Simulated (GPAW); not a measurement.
# Input and output of a self-consistent single point for YSI (P1, 3 atoms in the cell) (GPAW)

Computed with PBEsol, GPAW PAW datasets PBEsol (made by gpaw-setup) (plane waves; GPAW).

The input file:

```python
from ase import Atoms
from ase.units import GPa
from gpaw import GPAW, PW, FermiDirac

atoms = Atoms(['Y', 'S', 'I'],
              cell=[[4.543730, 0.000000, 0.000000],
                    [-2.271865, 3.934986, 0.000000],
                    [0.000000, 0.000000, 5.142580]],
              scaled_positions=[[0.004782, 0.008025, 0.010945],
                                [0.336402, 0.668477, -0.000236],
                                [0.658816, 0.323498, 0.489291]],
              pbc=True)

calc = GPAW(mode=PW(550),
            xc='PBEsol',
            kpts={'size': (4, 4, 4), 'gamma': True},
            occupations=FermiDirac(0.02),
            nbands=-6,
            convergence={'density': 1e-05, 'energy': 1e-05, 'bands': -4},
            symmetry={'symmorphic': False, 'tolerance': 0.0005},
            maxiter=150)

atoms.calc = calc

energy = atoms.get_potential_energy()
print('Energy (eV):', round(energy, 6))
forces = atoms.get_forces()
print('Forces (eV/Ang):')
print(forces.round(5))
stress = atoms.get_stress()
print('Stress (GPa, Voigt):', (stress / GPa).round(4))
```

The program printed (abridged):

```
Input parameters:
  convergence: {bands: -4,
                density: 1e-05,
                energy: 1e-05}
  kpts: {gamma: True,
         size: (4, 4, 4)}
  maxiter: 150
  mode: {ecut: 550.0,
         name: pw}
  nbands: -6
  occupations: {fixmagmom: False,
                name: fermi-dirac,
                width: 0.02}
  symmetry: {symmorphic: False,
             tolerance: 0.0005}
  xc: PBEsol

species:
  Y:
    name: Yttrium
    Z: 39.0
    valence: 11
    core: 28
    charge: 0.0
    file: Y.PBEsol.gz

    # Using partial waves for Y as LCAO basis

  S:
    name: Sulfur
    Z: 16.0
    valence: 6
    core: 10
    charge: 0.0
    file: S.PBEsol.gz

    # Using partial waves for S as LCAO basis

  I:
    name: Iodine
    Z: 53.0
    valence: 7
    core: 46
    charge: 0.0
    file: I.PBEsol.gz

    # Using partial waves for I as LCAO basis

Reference energy: -296337.638335  # eV

Spin-paired calculation

Convergence criteria:
 Maximum [total energy] change in last 3 cyles: 1e-05 eV / valence electron
 Maximum integral of absolute [dens]ity change: 1e-05 electrons / valence electron
 Maximum integral of absolute [eigenst]ate change: 4e-08 eV^2 / valence electron
 Maximum number of scf [iter]ations: 150

Symmetries present (total): 1
Symmetries with fractional translations: 0
64 k-points: 4 x 4 x 4 Monkhorst-Pack grid + [1/8,1/8,1/8]
36 k-points in the irreducible part of the Brillouin zone
       k-points in crystal coordinates                weights
   0:     0.00000000    0.00000000    0.00000000          1/64
   1:     0.00000000    0.00000000    0.25000000          2/64
   2:     0.00000000    0.00000000    0.50000000          1/64
   [... 7 lines left out ...]
          ...
  35:     0.50000000    0.50000000    0.50000000          1/64

Wave functions: Plane wave expansion
  Cutoff energy: 550.000 eV
  Number of coefficients (min, max): 2653, 2720
  Pulay-stress correction: 0.000000 eV/Ang^3 (de/decut=0.000000)

Occupation numbers: Fermi-Dirac:
  width: 0.0200  # eV

Eigensolver

Densities:
  Coarse grid: 25*25*28 grid
  Fine grid: 50*50*56 grid
  Total Charge: 0.000000

Density mixing:
  Method: separate
  Backend: pulay
  Linear mixing parameter: 0.05
  old densities: 5
  Damping of long wavelength oscillations: 50

Hamiltonian:
  XC and Coulomb potentials evaluated on a 50*50*56 grid
  External potential:
    NoExternalPotential

XC parameters: PBEsol with 2 nearest neighbor stencil

Number of atoms: 3
Number of atomic orbitals: 21
Number of bands in calculation: 18
Number of valence electrons: 24
Bands to converge: 14

Density initialized from atomic densities
  18 bands from LCAO basis set

Atomic positions and initial magnetic moments

Positions:
   0 Y      0.003496    0.031578    0.056286    ( 0.0000,  0.0000,  0.0000)
   1 S      0.009830    2.630448   -0.001214    ( 0.0000,  0.0000,  0.0000)
   2 I      2.258538    1.272960    2.516218    ( 0.0000,  0.0000,  0.0000)

Unit cell:
           periodic     x           y           z      points  spacing
  1. axis:    yes    4.543730    0.000000    0.000000    25     0.1574
  2. axis:    yes   -2.271865    3.934986    0.000000    25     0.1574
  3. axis:    yes    0.000000    0.000000    5.142580    28     0.1837

  Lengths:   4.543730   4.543730   5.142580
  Angles:   90.000000  90.000000 119.999998

Effective grid spacing dv^(1/3) = 0.1738

     iter     time        total  log10-change:
                         energy   eigst   dens
iter:   1 --:--:--   -16.560569   +0.18
iter:   2 --:--:--   -16.358032   -0.81  -1.12
iter:   3 --:--:--   -15.678525   -1.05  -1.16
iter:   4 --:--:--   -15.691890   -2.65  -1.47
iter:   5 --:--:--   -15.692391   -2.22  -1.48
iter:   6 --:--:--   -15.667425   -1.99  -1.95
iter:   7 --:--:--   -15.669117   -2.84  -2.43
iter:   8 --:--:--   -15.666114   -3.62  -2.32
iter:   9 --:--:--   -15.665558   -3.77  -2.69
iter:  10 --:--:--   -15.665538   -4.69  -3.10
iter:  11 --:--:--   -15.665505c  -4.68  -3.17
iter:  12 --:--:--   -15.665528c  -5.37  -3.40
iter:  13 --:--:--   -15.665510c  -5.63  -3.46
iter:  14 --:--:--   -15.665509c  -6.80  -3.73
iter:  15 --:--:--   -15.665507c  -6.50  -3.77
iter:  16 --:--:--   -15.665506c  -6.33  -3.99
iter:  17 --:--:--   -15.665506c  -7.29  -4.48
iter:  18 --:--:--   -15.665506c  -7.79c -4.50
iter:  19 --:--:--   -15.665505c  -7.44c -4.42
iter:  20 --:--:--   -15.665505c  -8.84c -4.64
iter:  21 --:--:--   -15.665505c  -7.68c -4.66
iter:  22 --:--:--   -15.665505c  -8.24c -4.73
iter:  23 --:--:--   -15.665505c  -9.86c -5.15c

Converged after 23 iterations.

Dipole moment: (1.391853, -1.750821, -1.683487) |e|*Ang

Energy contributions relative to reference atoms: (reference = -296337.638335)

Kinetic:         +8.292087
Potential:       -9.710625
External:        +0.000000
XC:             -14.086046
Entropy (-ST):   -0.000000
Local:           -0.160921
SIC:             +0.000000
--------------------------
Free energy:    -15.665505
Extrapolated:   -15.665505

Showing only first 2 kpts
 Kpt  Band  Eigenvalues  Occupancy
  0    10      3.71044    2.00000
  0    11      4.91222    2.00000
  0    12      6.12823    0.00000
  0    13      7.22969    0.00000

  1    10      3.50318    2.00000
  1    11      4.00056    2.00000
  1    12      6.67865    0.00000
  1    13      7.18760    0.00000

Fermi level: 5.34502

Gap: 1.216 eV
Transition (v -> c):
  (s=0, k=0, n=11, [0.00, 0.00, 0.00]) -> (s=0, k=0, n=12, [0.00, 0.00, 0.00])
No difference between direct/indirect transitions
Energy (eV): -15.665505

Forces in eV/Ang:
  0 Y     0.05015   -0.12514    0.19687
  1 S    -0.07661    0.08733   -0.16598
  2 I     0.02648    0.03766   -0.03160

Stress tensor:
     0.021880     0.000186    -0.000141
     0.000186     0.014248    -0.000110
    -0.000141    -0.000110     0.013220
Stress (GPa, Voigt): [ 3.5055  2.2827  2.118  -0.0177 -0.0227  0.0298]
```

The run converged in 23 iterations. GPAW prints stress with tension positive.

The starting cell comes from a database of computed structures (which also holds hypothetical and non-ambient phases and stackings), without a prior relaxation at this level. Its atoms were displaced at random from the sites of space group no. 187. Spin-orbit coupling is off. Another mesh or the band path of this cell gives a smaller gap, so this value is not converged in the mesh.

Cost on one core of a shared machine: roughly 30 s.
